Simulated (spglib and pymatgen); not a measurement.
Nd$_{2}$SbO$_{2}$: one structure

```yaml
crystal:
  lattice:
    - [-1.99095, 1.99095, 6.88446]
    - [1.99095, -1.99095, 6.88446]
    - [1.99095, 1.99095, -6.88446]
  atoms:
    - { symbol: Nd, position: [0.66330, 0.66330, 0.00000] }
    - { symbol: Nd, position: [0.33670, 0.33670, 0.00000] }
    - { symbol: Sb, position: [0.00000, 0.00000, 0.00000] }
    - { symbol: O, position: [0.75000, 0.25000, 0.50000] }
    - { symbol: O, position: [0.25000, 0.75000, 0.50000] }
```

Problem. Find the space group, the conventional cell and the occupied Wyckoff positions.

Solution. Tetragonal, point group 4/mmm, Pearson symbol tI10; the primitive cell holds 5 atoms. Sites, in one of the equivalent choices of origin:

Space group I4/mmm (No. 139); a = b = 3.982 Å, c = 13.769 Å, α = β = γ = 90.00°

```json
[
 {"atom": "Nd", "site": "4e", "symmetry": "4mm", "x": "0.0000", "y": "0.0000", "z": "0.3367"},
 {"atom": "Sb", "site": "2a", "symmetry": "4/mmm", "x": "0.0000", "y": "0.0000", "z": "0.0000"},
 {"atom": "O", "site": "4d", "symmetry": "-4m2", "x": "0.0000", "y": "0.5000", "z": "0.2500"}
]
```

The structure is the DFT-relaxed one (GGA, GGA+U or r2SCAN) of Materials Project entry mp-1220313. (spglib and pymatgen; tolerance 0.01 Å.)
